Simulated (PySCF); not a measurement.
The scaffold SiH2(OH)-X carries different groups X. Isolated molecules, 0 K electronic values unless said otherwise. One relaxed conformer stands for each flexible species; it need not be the lowest. Strings in code marks are SMILES.

Delta-SCF ions had no search for a lower state. 

A: X = propynyl (`C(#C[SiH2]O)C`)
B: X = methoxy (`CO[SiH2]O` (C–O–Si–O torsion -164°, O–Si–O–H torsion 56°))
C: X = cyanomethyl
D: X = fluoro (`[SiH2](F)O` (H–O–Si–F torsion 72°))
E: X = acetyl
F: X = cyclopropyl (`C1([SiH2]O)CC1` (H–O–Si–C torsion 56°, O–Si–C–C torsion -156°))

Question: Rank these by LUMO (lowest first), as PBE-D3(BJ)/def2-TZVP // PBE0-D4/def2-TZVP run with PySCF gives it.

Answer: E (-2.50 eV), A (-1.17 eV), C (-0.95 eV), D (-0.50 eV), F (-0.44 eV), B (-0.31 eV)
